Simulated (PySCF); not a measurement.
Gas-phase reaction: HBNH ⇌ BH₂ + N

Method: PySCF energies plus ideal-gas RRHO corrections (1 bar). † marks an energy on the PBE0/def2-TZVP geometry and frequencies. CCSD(T) freezes the core. Open shells (unrestricted): BH₂ (multiplicity 2), N (multiplicity 4); the rest are closed-shell singlets. HBNH: computed as isolated molecules; such fragments, hydroxides, amides, oligomers or adducts are transient or little studied in the gas. CCSD(T) isn't extrapolated to the basis-set limit.

| level | ΔH°(298 K), kJ |
|---|---|
| BLYP/def2-TZVP† | 768 |
| CCSD(T)/def2-TZVPP† | … |
| M06-2X/def2-TZVP† | 741 |
| PBE0/def2-QZVP† | 741 |
| LDA/def2-TZVP† | … |

Problem. What belongs in the gaps?

Solution. 
- CCSD(T)/def2-TZVPP†, ΔH°(298 K), kJ: 709
- LDA/def2-TZVP†, ΔH°(298 K), kJ: 893
